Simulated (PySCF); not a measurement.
Cartesian coordinates (Å):
SMILES: [AlH2]
```xyz
3

Al    -0.0002     0.5490     0.0000
H     -1.3739    -0.2751     0.0000
H      1.3741    -0.2739     0.0000
```
Charge 0, spin multiplicity 2.

Estimate the dipole moment, total energy and highest occupied spin orbital that M06-2X/def2-TZVP // PBE0-D3(BJ)/def2-TZVP run with PySCF returns for this input.


```
Property                              Value
-----------------------------  ------------
dipole moment                        0.68 D
total energy                   -243.5363 Ha
highest occupied spin orbital      -6.34 eV
```
